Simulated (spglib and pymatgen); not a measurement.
Given:

```cif
data_Ge4Ir4Yb4
_chemical_formula_sum 'Yb4 Ge4 Ir4'
_space_group_name_H-M_alt 'P 1'
_space_group_IT_number 1
_cell_length_a 7.18062
_cell_length_b 4.32832
_cell_length_c 7.25167
_cell_angle_alpha 90.000
_cell_angle_beta 90.000
_cell_angle_gamma 90.000
loop_
_space_group_symop_operation_xyz
  'x, y, z'
loop_
_atom_site_label
_atom_site_type_symbol
_atom_site_fract_x
_atom_site_fract_y
_atom_site_fract_z
_atom_site_occupancy
Yb1 Yb 0.00298 0.25000 0.68197 1
Yb2 Yb 0.99702 0.75000 0.31803 1
Yb3 Yb 0.49702 0.75000 0.18197 1
Yb4 Yb 0.50298 0.25000 0.81803 1
Ge1 Ge 0.30131 0.75000 0.61126 1
Ge2 Ge 0.69869 0.25000 0.38874 1
Ge3 Ge 0.19869 0.25000 0.11126 1
Ge4 Ge 0.80131 0.75000 0.88874 1
Ir1 Ir 0.34786 0.25000 0.43108 1
Ir2 Ir 0.65214 0.75000 0.56892 1
Ir3 Ir 0.15214 0.75000 0.93108 1
Ir4 Ir 0.84786 0.25000 0.06892 1
```

Problem. What is the symmetry of this crystal? Give space group, standard cell and sites.

Solution. Orthorhombic, point group mmm, Pearson symbol oP12; the primitive cell holds 12 atoms. Sites, in one of the equivalent choices of origin:

Space group Pnma (No. 62); a = 7.1806 Å, b = 4.3283 Å, c = 7.2517 Å, α = 90.00°, β = 90.00°, γ = 90.00°

```csv
atom,site,symmetry,x,y,z
Yb,4c,.m.,0.0030,0.2500,0.6820
Ge,4c,.m.,0.1987,0.2500,0.1113
Ir,4c,.m.,0.3479,0.2500,0.4311
```

The structure is the DFT-relaxed one (GGA, GGA+U or r2SCAN) of Materials Project entry mp-568672. By spglib and pymatgen, symprec 0.01 Å.
